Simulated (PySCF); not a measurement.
Ligand exchange on a metal centre used in film growth or etching (Sc Br-H). Isolated molecules, 0 K electronic values unless said otherwise.

The HOMO from two functionals at the same geometries (BP86-D3(BJ)/def2-SVP), both in PySCF: PBE-D3(BJ)/def2-TZVP and B3LYP-D3(BJ)/def2-TZVP. B3LYP has the VWN-RPA correlation part, as in Gaussian. 

```
species                              PBE-D3(BJ)/def2-TZVP (eV)  B3LYP-D3(BJ)/def2-TZVP (eV)
-----------------------------------  -------------------------  ---------------------------
0 of 3 Br replaced by H ([Sc(Br)3])                      -7.33                        -8.30
1 of 3 Br replaced by H                                  -6.90                        -8.09
3 of 3 Br replaced by H ([Sc(H)3])                       -6.20                        -7.34
```

Over these rows, drawn at random from the members with no instability flagged (it was tested for open shells, ions and some series alone), PBE minus B3LYP-D3(BJ): mean +1.10 eV, from +0.96 eV to +1.18 eV.
